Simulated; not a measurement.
## How fast states decay through MgH2Se2

Wanted: the relaxed cell of MgH2Se2, its band edges and its decay constants. It is built by putting Se for O in the MgH2O2 structure of space group P-3m1, with the volume rescaled by atomic radii. The parent structure comes from the Materials Project.

Program: an electronic-structure code. Level of theory: r2SCAN DFT, plane waves, PAW files, in the first sound run; inputs show where later runs differ. Results are calculated unless marked as measured.

This is a report of a sequence of runs, with most program output left out.

The structure was built from a prototype and need not be the compound's stable phase.

## (1) Starting point

Symmetry: P-3m1, No. 164, trigonal system. The conventional cell has a = 3.699 Å, b = 3.699 Å, c = 5.435 Å, α = 90.00°, β = 90.00°, γ = 120.00°. Nearest to Mg lie 6 Se at 2.46 Å. Nearest to H lie 1 Se at 1.13 Å. Nearest to Se lie 1 H at 1.13 Å and 3 Mg at 2.46 Å. It derives from MgH2O2. Se for O in the MgH2O2 structure of space group P-3m1. Farther neighbours and most contacts between anions are not listed.

As a file:

```cif
data_structure
_symmetry_space_group_name_H-M 'P 1'
_symmetry_Int_Tables_number 1
_cell_length_a 3.6992
_cell_length_b 3.6992
_cell_length_c 5.4348
_cell_angle_alpha 90.000
_cell_angle_beta 90.000
_cell_angle_gamma 120.000
_cell_volume 64.41
loop_
_atom_site_label
_atom_site_type_symbol
_atom_site_fract_x
_atom_site_fract_y
_atom_site_fract_z
_atom_site_occupancy
Mg1 Mg 0.00000 0.00000 0.00000 1
H2 H 0.66667 0.33333 0.56570 1
H3 H 0.33333 0.66667 0.43430 1
Se4 Se 0.66667 0.33333 0.77441 1
Se5 Se 0.33333 0.66667 0.22559 1
```

## (2) Cell and atoms at rest

The substituted atoms don't fit the parent's cell, so cell and atoms relax together. A small smearing keeps the run stable in case the gap closes on the way.

The input, input.yaml:

```yaml
crystal:
  lattice:
    - [3.6991949437, 0.0, 0.0]
    - [-1.8495974719, 3.2035967948, 0.0]
    - [0.0, 0.0, 5.4347797116]
  atoms:
    - { symbol: Mg, position: [0.0, 0.0, 0.0] }
    - { symbol: H, position: [0.6666666667, 0.3333333333, 0.56569793] }
    - { symbol: H, position: [0.3333333333, 0.6666666667, 0.43430207] }
    - { symbol: Se, position: [0.6666666667, 0.3333333333, 0.77440637] }
    - { symbol: Se, position: [0.3333333333, 0.6666666667, 0.22559363] }
kpoints:
  mp_grid: { grid: [6, 6, 4] }
scf:
  occupations: { method: gaussian, width: 0.03 }
hamiltonian:
  xc: r2scan
output:
  forces: true
  stress: true
relax:
  f_tol: 0.02
  max_steps: 60
  cell: {}
```

Started as:

```sh
dft run input.yaml --threads 2 --pin off --max-ram 4096MiB --backend cpu --events-out ev --progress --plain --runs-dir out
```

Elapsed: 30 s, on 2 threads of Arm Neoverse V2, shared host; peak memory 0.61 GiB.

Step by step:

```
step  energy less that of the first step (eV)  largest force component (eV/Å)  pressure (GPa)  volume (Å³)
   1                                   0.0000                         16.2693           53.16        64.41
   2                                  -4.2703                          4.4857           20.00        72.99
   3                                  -5.1767                          1.7942            7.38        83.46
   4                                  -5.3845                          0.4572            1.32        88.81
   5                                  -5.4076                          0.0538            0.46        91.56
   6                                  -5.4112                          0.0330            0.07        93.36
   7                                  -5.4117                          0.0106           -0.01        94.10
   8                                  -5.4117                          0.0045            0.01        94.38
  9*                                  -5.4222                          0.0045            0.06        94.38
  10                                  -5.4223                          0.0005            0.01        94.82
 11*                                  -5.4223                          0.0004            0.01        94.82
```

Relaxation steps marked * repeat the geometry before them on a plane-wave basis chosen anew for their cell, so energy and pressure can jump there.

The run keeps the 12 symmetry operations that it works with, so distortions that break them were not tested.

```
     cell as run  before  after   change
           a (Å)   3.699  4.189  +13.2 %
           b (Å)   3.699  4.189  +13.2 %
           c (Å)   5.435  6.239  +14.8 %
volume (Å³/atom)   12.88  18.96  +47.2 %
```

The atoms that moved most (Å, as changes of fractional coordinates times the final cell):

```
atom     dx     dy      dz  length
 Se5  0.000  0.000  -0.118   0.118
 Se4  0.000  0.000   0.118   0.118
  H2  0.000  0.000  -0.043   0.043
  H3  0.000  0.000   0.043   0.043
```

The relaxed structure:

```cif
data_structure
_symmetry_space_group_name_H-M 'P 1'
_symmetry_Int_Tables_number 1
_cell_length_a 4.1890
_cell_length_b 4.1890
_cell_length_c 6.2391
_cell_angle_alpha 90.000
_cell_angle_beta 90.000
_cell_angle_gamma 120.000
_cell_volume 94.82
loop_
_atom_site_label
_atom_site_type_symbol
_atom_site_fract_x
_atom_site_fract_y
_atom_site_fract_z
_atom_site_occupancy
Mg1 Mg 0.00000 0.00000 0.00000 1
H2 H 0.66667 0.33333 0.55875 1
H3 H 0.33333 0.66667 0.44125 1
Se4 Se 0.66667 0.33333 0.79338 1
Se5 Se 0.33333 0.66667 0.20662 1
```

Numbers from this step:

| Item | Value |
| --- | --- |
| free energy | -12917.3280 eV |
| Fermi energy | 5.257 eV |
| pressure | 0.01178 GPa |

The largest force component on a free atom ends at 4.3e-4 eV/Å.

## (3) Band edges

The energy window and the wavevectors of the next steps follow from the band edges, so these are searched first, off the mesh as well.

The input, input.yaml:

```yaml
crystal:
  lattice:
    - [4.1890267181, 0.0, 0.0]
    - [-2.0945133591, 3.627803555, 0.0]
    - [0.0, 0.0, 6.2390996593]
  atoms:
    - { symbol: Mg, position: [0.0, 0.0, 0.0] }
    - { symbol: H, position: [0.6666666667, 0.3333333333, 0.5587461778] }
    - { symbol: H, position: [0.3333333333, 0.6666666667, 0.4412538222] }
    - { symbol: Se, position: [0.6666666667, 0.3333333333, 0.7933847732] }
    - { symbol: Se, position: [0.3333333333, 0.6666666667, 0.2066152268] }
kpoints:
  mp_grid: { grid: [8, 8, 4] }
  band_path: { path: [VBM, CBM], npoints: 30 }
scf:
  occupations: { method: fixed }
hamiltonian:
  xc: r2scan
output:
  eigenvalues: true
  write_potential: true
  write_density: true
  volumetric_format: npy
```

It took 16 s on 2 threads; peak memory 0.54 GiB.

This step gave:

```yaml
free_energy: -12917.3285 eV
fermi_energy: 3.570 eV
gap_on_the_k_mesh: 3.364 eV
gap_on_path: 3.353 eV, by band count; negative where bands overlap
direct_gap_on_path: 3.411 eV
edge_places_on_path: 0, 0.3248 1/A along the path
```

The electronic bands at the labelled points (eV, zero at the Fermi level (highest filled level under fixed occupations); v1 is the highest filled band, c1 the lowest empty one):

```
  point     v4     v3     v2     v1    c1    c2    c3    c4
    VBM  -1.76  -1.14  -0.91   0.01  4.36  4.56  5.93  7.34
halfway  -1.08  -0.89  -0.34  -0.01  3.73  4.01  5.98  7.55
    CBM  -0.77  -0.77  -0.05  -0.05  3.36  3.71  6.05  7.61
```

The searched edges give 3.35 eV, against 3.36 eV on the mesh.

## (4) Decaying states in the gap, plane (100), k-mesh 6×4×6

This step: r2SCAN DFT, plane waves, PAW files; complex bands by layer matching along the plane's normal.

The same crystal is laid in a cell whose first two vectors span the (100) plane (indices of the standard conventional cell, whose axes can be ordered otherwise than in the bulk input). At fixed energy and wavevector in the plane the solver finds all kz, real and complex. A few wavevectors are listed, (0, 0), (0.1875, -0.0052) and (0.5, 0) in units of the plane's reciprocal vectors; the slowest state needn't be among them.

The input, input.yaml:

```yaml
crystal:
  lattice:
    - [4.189026718, 0.0, 0.0]
    - [0.0, 6.239099659, 0.0]
    - [2.094513359, 0.0, 3.627803555]
  atoms:
    - { symbol: Mg, position: [0.0, 0.0, 0.0] }
    - { symbol: H, position: [0.6666666667, 0.5587461778, 0.6666666667] }
    - { symbol: H, position: [0.3333333333, 0.4412538222, 0.3333333333] }
    - { symbol: Se, position: [0.6666666667, 0.7933847732, 0.6666666667] }
    - { symbol: Se, position: [0.3333333333, 0.2066152268, 0.3333333333] }
kpoints:
  mp_grid: { grid: [6, 4, 6] }
scf:
  occupations: { method: fixed }
hamiltonian:
  xc: r2scan
output:
  eigenvalues: true
  transmission:
    leads: [[0, 0]]
    kpoints: [[0.0, 0.0], [0.1875, -0.0052], [0.5, 0.0]]
    e_range: [-1.0, 4.35]
    de: 0.11
```

Elapsed: 49 s, on 2 threads; peak memory 0.95 GiB; 96 s of CPU time.

Numbers from this step:

```yaml
free_energy: -12917.3280 eV
fermi_energy: 3.580 eV
gap_on_the_k_mesh: 3.355 eV
level_to_which_the_leads_are_filled: 1.677 eV from the Fermi level
decay_constant_at_the_filling_level_zone_centre: 0.2266 Å⁻¹
decay_constant_at_the_filling_level_slowest_listed_point: 0.2265 Å⁻¹
```

K parallel (0, 0); values up to 1.5 1/Å, a degenerate pair printed once or twice; energies at which all values exceed this have no row. The Im kz of the slowest decaying states by energy, zero at the highest filled level on the SCF mesh:

```
energy (eV)  decay 1 (Å⁻¹)  decay 2 (Å⁻¹)  decay 3 (Å⁻¹)  decay 4 (Å⁻¹)
      -1.00          0.754          0.912          0.939           1.06
      -0.78          0.685          0.920          0.948           1.04
      -0.56          0.128          0.185          0.597          0.900
      -0.34          0.175          0.219          0.470          0.880
      -0.12          0.161          0.163          0.209          0.859
      -0.01         0.0592          0.222          0.848          0.969
       0.10          0.105          0.234          0.266          0.838
       0.32          0.154          0.254          0.404          0.816
       0.43          0.171          0.262          0.443          0.805
       0.65          0.194          0.275          0.497          0.782
       0.87          0.209          0.284          0.535          0.759
       1.09          0.219          0.291          0.562          0.734
       1.31          0.225          0.294          0.582          0.709
       1.53          0.227          0.294          0.598          0.682
       1.75          0.225          0.291          0.609          0.654
       1.97          0.221          0.286          0.618          0.624
       2.19          0.212          0.277          0.592          0.623
       2.41          0.200          0.265          0.558          0.627
       2.63          0.183          0.250          0.521          0.629
       2.85          0.160          0.230          0.480          0.629
       2.96          0.144          0.218          0.458          0.628
       3.18          0.100          0.189          0.409          0.626
       3.40          0.148          0.350          0.622          0.645
       3.62         0.0800          0.277          0.617          0.619
       3.84          0.166          0.593          0.611          0.723
       4.06          0.565          0.604          0.680          0.876
       4.28          0.535          0.595          0.632          0.838
```

K parallel (0.1875, -0.0052); values up to 1.5 1/Å, a degenerate pair printed once or twice; energies at which all values exceed this have no row. Im kz of the slowest decaying states against energy, zero at the highest filled level on the SCF mesh:

```
energy (eV)  decay 1 (Å⁻¹)  decay 2 (Å⁻¹)  decay 3 (Å⁻¹)  decay 4 (Å⁻¹)
      -1.00         0.0421         0.0429          0.383          0.870
      -0.78          0.168          0.169          0.190          0.893
      -0.45         0.0662          0.304          0.304          0.880
      -0.23         0.0823          0.358          0.358          0.866
      -0.01          0.393          0.394          0.851          0.954
       0.10          0.118          0.118          0.407          0.407
       0.32          0.197          0.197          0.428          0.428
       0.54          0.242          0.243          0.442          0.442
       0.87          0.288          0.289          0.455          0.456
       1.09          0.309          0.310          0.460          0.460
       1.42          0.333          0.333          0.462          0.463
       1.64          0.344          0.344          0.461          0.461
       1.86          0.351          0.352          0.457          0.458
       2.19          0.358          0.359          0.448          0.449
       2.41          0.359          0.360          0.440          0.441
       2.74          0.356          0.357          0.424          0.424
       2.96          0.351          0.352          0.411          0.411
       3.18          0.343          0.345          0.395          0.395
       3.51          0.324          0.328          0.364          0.365
       3.73          0.306          0.312          0.338          0.339
       4.06          0.177          0.284          0.286          0.353
       4.28          0.230          0.233          0.374          0.401
```

K parallel (0.5, 0); values up to 1.5 1/Å, a degenerate pair printed once or twice; energies at which all values exceed this have no row. Table of Im kz of the slowest decaying states by energy, zero at the highest filled level on the SCF mesh:

```
energy (eV)  decay 1 (Å⁻¹)  decay 2 (Å⁻¹)  decay 3 (Å⁻¹)  decay 4 (Å⁻¹)
      -1.00         0.0983          0.293          0.798              -
      -0.78          0.316          0.800              -              -
      -0.56          0.334          0.799              -              -
      -0.34          0.346          0.798              -              -
      -0.12          0.356          0.795              -              -
      -0.01          0.107          0.359          0.793              -
       0.10          0.156          0.362          0.791              -
       0.32          0.217          0.365          0.786              -
       0.43          0.238          0.366          0.784              -
       0.65          0.272          0.366          0.777              -
       0.87          0.298          0.364          0.770           1.48
       1.09          0.317          0.360          0.761           1.46
       1.31          0.333          0.354          0.752           1.44
       1.53          0.346          0.742           1.42              -
       1.75          0.345          0.731           1.40              -
       1.97          0.332          0.353          0.718           1.38
       2.19          0.319          0.357          0.705           1.36
       2.41          0.304          0.358          0.691           1.33
       2.63          0.286          0.357          0.675           1.31
       2.85          0.266          0.354          0.659           1.29
       2.96          0.255          0.351          0.650           1.28
       3.18          0.229          0.345          0.631           1.25
       3.40          0.197          0.336          0.611           1.22
       3.62          0.156          0.325          0.589           1.20
       3.84         0.0933          0.311          0.565           1.17
       4.06          0.293          0.539           1.14           1.31
       4.28          0.272          0.511           1.11           1.29
```

At the listed wavevectors the last open channel is at -0.01 eV and the next at +3.40 eV on the grid. At +1.64 eV, the grid energy nearest the filling level (the middle of the gap on the SCF mesh), the slowest state at the listed wavevectors decays with κ = 0.227 Å⁻¹, its amplitude falling by e over 4.4 Å. Through 1 nm of this crystal that state's transmission falls by exp(−2 × 0.227 Å⁻¹ × 10 Å) = 0.011.

## (5) Decay over the two-dimensional zone

The listed points could miss the slowest state, so one energy near mid-gap is solved on a mesh of 10×6.

input.yaml: that of step 4 with these lines changed.

```diff
@@ -19,6 +19,2 @@
   eigenvalues: true
-  transmission:
-    leads: [[0, 0]]
-    kpoints: [[0.0, 0.0], [0.1875, -0.0052], [0.5, 0.0]]
-    e_range: [-1.0, 4.35]
-    de: 0.11
+  transmission: { leads: [[0, 0]], kmesh: [10, 6], e_range: [1.68, 1.69], de: 0.05 }
```

Run time: 39 s. Hardware: 2 threads; peak memory 0.91 GiB.

This step gave:

```yaml
least_decay_constant_on_the_mesh: 0.2262 Å⁻¹
```

Slowest decay constant (1/Å; 0 where a channel is open) over k1 and k2. At 1.6800 eV from the Fermi level.

Ten even steps from '0' (0.226) to '9' (0.413):
```
7778636877
6666313666
6666303666
6666313666
7778636877
9999757999
```
Columns: k1 (b1) from -0.5 to 0.4; rows upwards: k2 (b2) from -0.5 to 0.333.

The least value on the mesh is 0.226 Å⁻¹ at +1.68 eV. At that energy the listed points give about 0.226 Å⁻¹ by interpolation, so the mesh holds no clearly slower state.

(Part 1 of 3 ends here.)

[Logs are printed without paths, hosts, clocks, repeated set-up lines and the standing remarks that a program may print on its own settings, such as how far it seeks lower states.]

[Hosts, paths, dates, database ids (printed as entryN), source tags and the programs' standing remarks are cut or masked in the printed files.]
